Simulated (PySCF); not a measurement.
Gas-phase reaction: SnF₄ + 4 HF → SnH₄ + 4 F₂

Computed with PySCF and rigid-rotor harmonic-oscillator thermochemistry at 1 bar. † marks an energy on the PBE0/def2-TZVP geometry and frequencies. MP2 and CCSD(T) freeze the core. All species are closed-shell singlets. B3LYP is the form with VWN-RPA correlation. Sn: scalar-relativistic def2 core potential, no spin-orbit coupling. MP2 isn't extrapolated to the basis-set limit; its ΔH°(298 K) is 2311.2 kJ in def2-SVP and 2419.4 kJ in def2-TZVPP. CCSD(T) isn't extrapolated to the basis-set limit; its ΔH°(298 K) is 2161.1 kJ in def2-SVP and 2277.3 kJ in def2-TZVPP. The harmonic model lacks anharmonicity and excited electronic states, which grow with temperature; levels with a mode under 35 cm⁻¹ are left out.

ΔH° and ΔS° at 298 K: B3LYP/def2-TZVP† 2220 kJ, 17 J/K; CCSD(T)/def2-TZVPP† 2277 kJ, 17 J/K; HF/def2-TZVP† 2432 kJ, 17 J/K; MP2/def2-SVP† 2311 kJ, 17 J/K.

Question: With the heat capacities included, give log10 K (1 bar) at 600, 800, 1200, 1400, 1600 K from B3LYP/def2-TZVP†, CCSD(T)/def2-TZVPP†, HF/def2-TZVP†, MP2/def2-SVP†.

Answer: 
| T (K) | B3LYP/def2-TZVP† | CCSD(T)/def2-TZVPP† | HF/def2-TZVP† | MP2/def2-SVP† |
|---|---|---|---|---|
| 600 | -192.7 | -197.6 | -211.1 | -200.6 |
| 800 | -144.5 | -148.2 | -158.3 | -150.4 |
| 1200 | -96.3 | -98.8 | -105.5 | -100.2 |
| 1400 | -82.5 | -84.6 | -90.4 | -85.9 |
| 1600 | -72.1 | -74.0 | -79.1 | -75.1 |
